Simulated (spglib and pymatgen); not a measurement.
A powder of CsRb₂MoF₆ is cubic.

Simulated powder pattern, Cu Kα, λ = 1.54184 Å (kinematic, ideal powder, no thermal factors, no anomalous dispersion; the 18 strongest lines at most, above 1 %, up to 2θ = 90°):

```
2θ (°)  I/Imax (%)
------  ----------
18.23          8.9
25.89          100
30.46          1.5
36.94           36
40.39          2.3
41.49          2.7
45.66           39
53.23           22
56.75          1.2
60.12           21
66.56          6.9
72.70           23
78.63          3.1
84.45           11
```

### Question
What lattice and cell parameters give these lines?

### Answer
With 1/d² = (h² + k² + l²)/a², the values of sin²θ stand in the ratios 4 : 8 : 11 : 16 : 19 : 20 : 24 : 32 : 36 : 40 : 48 : 56 : 64 : 72. Centring F, a = 9.7338 Å, b = 9.7338 Å, c = 9.7338 Å, α = 90.00°, β = 90.00°, γ = 90.00°. Lines: 18.23° (200), 25.89° (220), 30.46° (311), 36.94° (400), 40.39° (331), 41.49° (420), 45.66° (422), 53.23° (440), 56.75° (442)+(600), 60.12° (620), 66.56° (444), 72.70° (642), 78.63° (800), 84.45° (822)+(660). The structure behind the pattern has space group Fm-3m (No. 225); the lines alone need not fix it.

The structure is the DFT-relaxed one (GGA, GGA+U or r2SCAN) of Materials Project entry mp-1111457. Worked out with spglib and pymatgen to 0.01 Å.
